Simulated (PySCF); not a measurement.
Gas-phase reaction: 4 HPO3 + PH3 ⇌ 5 HPO2 + H2O2

Computed with PySCF (xtb for GFN2) and rigid-rotor harmonic-oscillator thermochemistry at 1 bar. † marks an energy on the PBE0/def2-TZVP geometry and frequencies; other levels use their own. 6-31G* has spherical d functions here. All species are closed-shell singlets. HPO3, HPO2: computed as isolated molecules; such fragments, hydroxides, amides, oligomers or adducts are transient or little studied in the gas. Warning, point group unlike the PBE0 one: H2O2 (GFN2-xTB).

r2SCAN/def2-TZVP† gives ΔH°(298 K) = 442 kJ.

Problem. What do HF/6-31G*, M06-2X/def2-TZVP†, GFN2-xTB give?

Solution. HF/6-31G*: 322 kJ; M06-2X/def2-TZVP†: 350 kJ; GFN2-xTB: 135 kJ. For scale, ΔH°(298 K) is 442 kJ at this level, 331 kJ at ωB97M-V/def2-TZVP†, and runs from 135 to 442 kJ over the 20 levels computed.
